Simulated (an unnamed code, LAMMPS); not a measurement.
# Which site? Ge in place of Si in amorphous 63SiO2-37Rb2O (mol %) (105 atoms), part 3 of 3

At which site of amorphous 63SiO2-37Rb2O (mol %) (105 atoms) does Ge in place of Si cost least, and what about the site decides it?

unnamed code; Kohn-Sham DFT, PBE, PAW (set soft_2), plane waves.

The cell: 22 Si, 26 Rb and 57 O. The quench rate of 30 K/ps far exceeds what a furnace or splat quench reaches. The network of bonds at the start is that of the classical potential that made the cell. Sampling is at Γ alone, for a cell whose shortest periodic width is 12 Å.

So far. Step 2 (Single point at the start): The r.m.s. force at the start is 0.62 eV/Å. Step 3 (Relaxation): The relaxation converged after 44 steps, 6.38 eV below its start, with a largest force component of 0.030 eV/Å.

## Step 5: Ge on a site of Si, site Si16

The site has 4 bonded neighbours (O4) at 1.64 Å on average, by cutoffs that count no bonds between two metal atoms or like ions. The change is made in the relaxed cell and the atoms are relaxed again, with spin allowed.

File input.yaml:

```yaml
crystal:
  lattice:
    - [12.14687, 0.0, 0.0]
    - [0.0, 12.14687, 0.0]
    - [0.0, 0.0, 12.14687]
  atoms:
    [... atom lines 1 to 12 left out ...]
    - { symbol: Si, position: [0.00273, 0.57912, 0.28113] }
    - { symbol: Si, position: [0.17626, 0.00103, 0.05198] }
    - { symbol: Si, position: [0.9466, 0.78718, 0.75658] }
    - { symbol: Ge, position: [0.05255, 0.1448, 0.89975], spin: 0.6 }
    - { symbol: Si, position: [0.096, 0.64811, 0.51023] }
    - { symbol: Si, position: [0.99513, 0.35782, 0.40048] }
    - { symbol: Si, position: [0.90679, 0.50292, 0.59503] }
    [... atom lines 20 to 105 left out ...]
magnetization:
  spin_polarized: true
kpoints:
  mp_grid: { grid: [1, 1, 1] }
hamiltonian:
  xc: pbe
scf:
  occupations: { method: fermi_dirac, width: 0.025 }
  lower_state_search: "off"
output:
  forces: true
  eigenvalues: true
relax:
  f_tol: 0.05
  max_steps: 90
```

Launch:

```console
dft run input.yaml --threads 8 --pin off --max-ram 15872MiB --backend cpu --events-out ev --progress --plain --runs-dir out
```

Numbers of over 12 decimals in the logs are rounded to 6 here.

What it wrote:

```text
[...]
Crystal: 105 atoms, lattice volume = 1792.228 Å³
Basis set: ecut = 420 eV, 35033 PW (Γ), exchange–correlation on 180×180×180 points (8 copies of the dense FFT grid, shifted against one another)
Bands: 444, of which v1, the nominal top of the filled ones, is band 337 counted from 1 (336 counted from 0)
Symmetry: 1 space group operations
[...]
k-points: 1
[...]
Starting moments: Σ|m| = 3 μB on 5 of 105 sites
[...]
SCF iter   1: F=—  HF=-135081.661116 eV  |F-HF|=—  |Δ(HF+E_count)|=         —  Δρ=3.23e-2 (↑2.92e-2 ↓3.23e-2)  dr2=1.17e2  dr2_m=1.75e0  M=0.000 μB ∫|m|=0.493 μB  β_m=0.30  ethr=3.10e-3  ⟨swp⟩=6.0  Hψ=3865  notcnv=0  defer=173
[...]
spin=Collinear: Resta preconditioning applied to the charge; magnetization (m = ρ↑ − ρ↓) channel mixes plain (no charge-response kernel on spin).
SCF iter   2: F=—  HF=-135060.644090 eV  |F-HF|=—  |Δ(HF+E_count)|=    2.10e1  Δρ=2.15e-2 (↑1.98e-2 ↓2.15e-2)  dr2=5.45e1  dr2_m=9.10e-1  M=0.000 μB ∫|m|=0.366 μB  β_m=0.30  ethr=3.10e-3  ⟨swp⟩=2.0  Hψ=1532  notcnv=0  defer=206
SCF iter   3: F=—  HF=-135044.343497 eV  |F-HF|=—  |Δ(HF+E_count)|=    1.63e1  Δρ=1.08e-2 (↑1.08e-2 ↓1.04e-2)  dr2=6.78e0  dr2_m=4.75e-1  M=0.000 μB ∫|m|=0.451 μB  β_m=0.30  ethr=3.10e-3  ⟨swp⟩=3.5  Hψ=1534  notcnv=0  defer=206
[...]
SCF iter   7: F=—  HF=-135043.257437 eV  |F-HF|=—  |Δ(HF+E_count)|=   3.47e-2  Δρ=1.60e-3 (↑1.60e-3 ↓1.55e-3)  dr2=9.69e-3  dr2_m=3.84e-2  M=0.000 μB ∫|m|=0.105 μB  β_m=0.30  ethr=5.29e-6  ⟨swp⟩=3.0  Hψ=1314  notcnv=0  defer=206
[...]
spin-set hold released at iteration 7 (site moments contracting): the magnetisation degrees of freedom join the quasi-Newton model from the next iteration; the mixer history was flushed
SCF iter   8: F=—  HF=-135043.267275 eV  |F-HF|=—  |Δ(HF+E_count)|=   9.84e-3  Δρ=1.17e-3 (↑1.17e-3 ↓1.15e-3)  dr2=5.98e-3  dr2_m=2.08e-2  M=0.000 μB ∫|m|=0.083 μB  β_m=0.65  ethr=1.44e-6  ⟨swp⟩=2.0  Hψ=1046  notcnv=0  defer=206
[...]
SCF iter  12: F=-135043.282737 eV  HF=-135043.282739 eV  |F-HF|=1.79e-6  |Δ(HF+E_count)|=   6.62e-6  Δρ=1.11e-5 (↑9.56e-6 ↓1.11e-5)  dr2=6.83e-6  dr2_m=3.09e-7  M=0.000 μB ∫|m|=0.001 μB  ethr=4.48e-9  ⟨swp⟩=17.5  Hψ=6015  notcnv=0
WARN: the starting moments were not kept: the SCF closed with an absolute magnetisation of 6.1e-4 μB, where they sum to 3 μB in size (5 sites). That is at most 0.1 of that sum. Measured as dr2_m measures the in/out step, that magnetisation stands 5.0e-8 eV from none, [...]
SCF 1 converged in 12 iterations: F = -135043.282737 eV  dr2 = 6.83e-6
[...]
relax step   1: F+E_penalty+E_count = -135043.28273706 eV  Δ(F+E_penalty+E_count) = +0.000e0 eV  max|allowed force component| = 6.087e0 eV/Å  Δτ_max = 0.0000 Å  (12 SCF iters, dr2 threshold 6.25e-5 eV, accepted)
[...]
relax step   2: F+E_penalty+E_count = -135044.17603644 eV  Δ(F+E_penalty+E_count) = -8.933e-1 eV  max|allowed force component| = 2.148e0 eV/Å  Δτ_max = 0.1089 Å  (6 SCF iters, dr2 threshold 1.00e-4 eV, accepted)
[...]
relax step   3: F+E_penalty+E_count = -135044.35063007 eV  Δ(F+E_penalty+E_count) = -1.746e-1 eV  max|allowed force component| = 1.103e0 eV/Å  Δτ_max = 0.0895 Å  (6 SCF iters, dr2 threshold 1.00e-4 eV, accepted)
[...]
relax step   4: F+E_penalty+E_count = -135044.29968819 eV  Δ(F+E_penalty+E_count) = +5.094e-2 eV  max|allowed force component| = 4.076e-1 eV/Å  Δτ_max = 0.2000 Å  (6 SCF iters, dr2 threshold 1.00e-4 eV, rejected (line search))
[...]
relax step   5: F+E_penalty+E_count = -135044.41297839 eV  Δ(F+E_penalty+E_count) = -6.235e-2 eV  max|allowed force component| = 3.819e-1 eV/Å  Δτ_max = 0.1000 Å  (10 SCF iters, accepted)
[...]
relax step   6: F+E_penalty+E_count = -135044.38029992 eV  Δ(F+E_penalty+E_count) = +3.268e-2 eV  max|allowed force component| = 3.760e-1 eV/Å  Δτ_max = 0.1000 Å  (7 SCF iters, dr2 threshold 1.75e-5 eV, rejected (line search))
[...]
relax step   7: F+E_penalty+E_count = -135044.43663888 eV  Δ(F+E_penalty+E_count) = -2.366e-2 eV  max|allowed force component| = 4.023e-2 eV/Å  Δτ_max = 0.0487 Å  (9 SCF iters, accepted)
SCF converged after 9 iterations
Magnetization: 0.0000 μB (337.0000 up, 337.0000 down)
Absolute magnetization: 0.0000 μB (∫|ρ↑−ρ↓|, with the PAW one-centre terms)
[...]
Per-site moments (μB) at R_I (Å): [(-2.479242277171112e-10, 0.648561), (-3.845780587964487e-10, 0.649426), (1.1213024998849928e-9, 0.664115), (2.3244251971816028e-8, 0.657917), (3.715239430570784e-8, 0.656445), [...]
Free energy (F): -135044.436639 eV
[...]
Internal energy: -135044.436639 eV  (E = F + TS)
E sigma→0 (E₀):  -135044.436639 eV
Fermi energy:    6.520907 eV
[...]
Σ components = -135044.436639   (vs F -135044.436639, Δ=0.00e0)
--- Forces (eV/Å), atoms counted from 1 ---
  atom   1  Si    -0.00185649     0.00306815    -0.01523496
  atom   2  Si    -0.00655697     0.00602110     0.00285113
  atom   3  Si     0.01866314    -0.01200546     0.00243776
  atom   4  Si     0.01631420     0.04023167     0.01088284
[...]
atom 105  O     -0.02011755    -0.00944751     0.01488022
  max |Σ_I F_I| component: 5.41e-5 eV/Å
--- Band table (eV) ---
[...]
--- Relaxed structure (7 steps of the walk, 5 accepted, 0 SCFs on fresh bases) ---
  F+E_penalty+E_count = -135044.43663888 eV   max|allowed force component| = 4.023e-2 eV/Å
  atoms:
    - { symbol: Si, position: [0.264413, 0.411588, 0.216442] }
    - { symbol: Si, position: [0.170334, 0.663732, 0.848856] }
    - { symbol: Si, position: [0.694780, 0.098148, 0.719824] }
    - { symbol: Si, position: [0.854484, 0.991113, 0.892293] }
[...]
- { symbol: O, position: [0.810743, 0.071608, 0.791530] }
```

The job ended after 3.6 min (8 threads of Arm Neoverse V1, shared host; peak memory 4.4 GiB; 28 min of CPU time).

The program notes that starting moments were not kept.

The relaxation converged after 7 steps, 1.15 eV below its start, with a largest force component of 0.040 eV/Å.

The surroundings of the Ge atom, after relaxation, nearest first, numbered as they follow in the input and with coordinates relative to it.

| atom | x | y | z | distance (Å) | bonds |
| --- | --- | --- | --- | --- | --- |
| Ge16 | 0.00 | 0.00 | 0.00 | 0.00 | 4 |
| O84 | -0.30 | 1.67 | -0.22 | 1.71 | 6 |
| O94 | -1.36 | -0.87 | 0.74 | 1.78 | 3 |
| O87 | 0.26 | -0.89 | -1.52 | 1.78 | 3 |
| O49 | 1.36 | -0.26 | 1.14 | 1.79 | 4 |
| Si14 | 1.56 | -1.76 | 1.88 | 3.01 | 4 |
| Si4 | -2.38 | -1.89 | -0.08 | 3.04 | 4 |
| Si5 | 1.49 | -1.21 | -2.55 | 3.20 | 4 |
| O105 | -2.91 | -0.91 | -1.30 | 3.32 | 4 |
| O61 | 1.81 | -2.81 | 0.62 | 3.40 | 2 |

The column of bonds counts only the pairs O-Rb within 3.35 Å, O-Si within 2.12 Å, O-Ge within 2.17 Å; other neighbours, such as metal atoms beside each other in a compound, aren't counted, and periodic images can show an atom twice.

The largest move is 0.17 Å, by O87.

## Step 6: Ge on a site of Si, site Si10

The site has 4 bonded neighbours (O4) at 1.64 Å on average. 

Input and log are left out; they have the form of those shown for this kind of step.

Elapsed: 6.2 min, on 8 threads of Arm Neoverse V1, shared host; peak memory 4.3 GiB; 48 min of CPU time.

The relaxation converged after 12 steps, 1.16 eV below its start, with a largest force component of 0.044 eV/Å.

Local excerpt of 12 atoms (numbers count through the whole input) about the Ge atom, after relaxation; x, y, z are measured from there.

| atom | x | y | z | distance (Å) | bonds |
| --- | --- | --- | --- | --- | --- |
| Ge10 | 0.00 | 0.00 | 0.00 | 0.00 | 4 |
| O50 | -1.71 | -0.10 | -0.14 | 1.72 | 5 |
| O101 | 0.75 | 0.39 | -1.50 | 1.72 | 5 |
| O102 | 0.35 | 1.08 | 1.41 | 1.81 | 4 |
| O76 | 0.49 | -1.63 | 0.64 | 1.81 | 5 |
| Si3 | 0.74 | 2.68 | 1.76 | 3.29 | 4 |
| Rb24 | -2.29 | 2.11 | 1.18 | 3.33 | 6 |
| Rb32 | 2.30 | -1.72 | -1.82 | 3.40 | 7 |
| Si6 | 1.22 | -2.87 | 1.42 | 3.43 | 4 |
| Rb34 | -0.95 | 2.52 | -2.14 | 3.44 | 4 |
| Rb38 | -1.07 | -1.08 | -3.09 | 3.44 | 5 |
| Rb25 | -0.09 | -0.68 | 3.46 | 3.53 | 6 |

The column of bonds counts only the pairs O-Rb within 3.35 Å, O-Si within 2.12 Å, O-Ge within 2.23 Å; other neighbours, such as metal atoms beside each other in a compound, aren't counted, and periodic images can show an atom twice.

The largest move is 0.27 Å, by O76.

## Step 7: Ge on a site of Si, site Si6

The site has 4 bonded neighbours (O4) at 1.65 Å on average. 

Input and log are left out; they have the form of those shown for this kind of step.

Wall time 4.3 min (8 threads of Arm Neoverse V1, shared host); peak memory 4.3 GiB.

The relaxation converged after 8 steps, 1.11 eV below its start, with a largest force component of 0.014 eV/Å.

## Step 8: Ge on a site of Si, site Si22

The site has 4 bonded neighbours (O4) at 1.65 Å on average. 

Input and log are left out; they have the form of those shown for this kind of step.

The job ended after 4.1 min (8 threads of Arm Neoverse V1, shared host; peak memory 4.3 GiB; 32 min of CPU time).

The relaxation converged after 8 steps, 1.15 eV below its start, with a largest force component of 0.022 eV/Å.

Local excerpt of 10 atoms (numbers count through the whole input) about the Ge atom, after relaxation; x, y, z are measured from there.

| atom | x | y | z | distance (Å) | bonds |
| --- | --- | --- | --- | --- | --- |
| Ge22 | 0.00 | 0.00 | 0.00 | 0.00 | 4 |
| O69 | -0.65 | 0.35 | -1.54 | 1.71 | 5 |
| O96 | -1.19 | -0.60 | 1.18 | 1.78 | 3 |
| O99 | 0.90 | 1.47 | 0.51 | 1.80 | 5 |
| O80 | 1.16 | -1.40 | 0.02 | 1.82 | 4 |
| Si17 | 0.73 | -2.96 | -0.33 | 3.07 | 4 |
| Si15 | -1.13 | -1.26 | 2.68 | 3.17 | 4 |
| Si5 | 1.67 | 2.00 | 1.89 | 3.22 | 4 |
| O63 | 0.01 | -2.85 | -1.81 | 3.37 | 4 |
| Rb32 | -2.61 | -1.80 | -1.39 | 3.47 | 7 |

The column of bonds counts only the pairs O-Rb within 3.35 Å, O-Si within 2.12 Å, O-Ge within 2.23 Å; other neighbours, such as metal atoms beside each other in a compound, aren't counted, and periodic images can show an atom twice.

The largest move is 0.21 Å, by O99.

## Step 9: Ge on a site of Si, site Si21

The site has 4 bonded neighbours (O4) at 1.66 Å on average. 

Input and log are left out; they have the form of those shown for this kind of step.

The job ended after 3.6 min (8 threads of Arm Neoverse V1, shared host; peak memory 4.3 GiB; 28 min of CPU time).

The relaxation converged after 7 steps, 1.12 eV below its start, with a largest force component of 0.037 eV/Å.

A closer look about the Ge atom, after relaxation: 10 atoms, nearest first, numbered in the order of the input, with positions taken from that point.

| atom | x | y | z | distance (Å) | bonds |
| --- | --- | --- | --- | --- | --- |
| Ge21 | 0.00 | 0.00 | 0.00 | 0.00 | 4 |
| O58 | 0.56 | -0.31 | -1.61 | 1.73 | 5 |
| O77 | -1.37 | 1.09 | 0.13 | 1.75 | 4 |
| O54 | -0.27 | -1.52 | 0.95 | 1.81 | 4 |
| O68 | 1.32 | 0.80 | 1.02 | 1.85 | 4 |
| Si12 | -0.76 | -3.05 | 0.40 | 3.17 | 4 |
| Si13 | 2.86 | 0.42 | 1.35 | 3.19 | 4 |
| Rb31 | -2.27 | -0.19 | -2.32 | 3.25 | 5 |
| Rb36 | -2.89 | -0.57 | 1.70 | 3.40 | 7 |
| O64 | -2.16 | -2.59 | -0.45 | 3.41 | 5 |

The column of bonds counts only the pairs O-Rb within 3.35 Å, O-Si within 2.12 Å, O-Ge within 2.23 Å; other neighbours, such as metal atoms beside each other in a compound, aren't counted, and periodic images can show an atom twice.

The largest move is 0.20 Å, by O77.

## Step 10: The sites compared

All these cells hold the same atoms, so their energies can be compared with no chemical potential.

| site | neighbours | mean distance (Å) | atoms within 6 Å | energy over the best site (eV) | before relaxation (eV) | gain on relaxing (eV) |
| --- | --- | --- | --- | --- | --- | --- |
| Si21 | O4 | 1.66 | 44 | 0.00 | 0.00 | 1.12 |
| Si6 | O4 | 1.65 | 51 | 0.06 | 0.05 | 1.11 |
| Si22 | O4 | 1.65 | 55 | 0.08 | 0.11 | 1.15 |
| Si16 | O4 | 1.64 | 54 | 0.22 | 0.25 | 1.15 |
| Si10 | O4 | 1.64 | 47 | 0.29 | 0.33 | 1.16 |

Neighbours are those of the relaxed host within 2.12 Å (O-Si); other pairs aren't counted.

## Step 11: Outcome

The cheapest site is Si21 (4 neighbours, O4); the dearest, Si10 (4 neighbours, O4), costs 0.29 eV more. Over 5 sites the energy falls with the mean distance to neighbours (correlation -0.93). Relaxation gains 1.1 to 1.2 eV and leaves the best site the same.

**Limits.** Defects are neutral and interact with their images. The reference ran with fixed occupations, but 5 of the 5 defect cells with fermi-dirac smearing of 0.025 eV, spin polarised. In a disordered cell the relaxation can also rearrange atoms far from the site. In the spin-polarised runs the search for a state of lower energy was switched off. Only 5 of the 22 Si sites were tried; unless symmetry makes the others alike to these, a cheaper one may exist. The pressure of 3.1 GPa says that the cell would expand at this level of theory.

The DFT runs together took 29 min of wall time.

[Logs are printed without paths, hosts, clocks, repeated set-up lines and the standing remarks that a program may print on its own settings, such as how far it seeks lower states.]

[Hosts, paths, dates, database ids (printed as entryN), source tags and the programs' standing remarks are cut or masked in the printed files.]
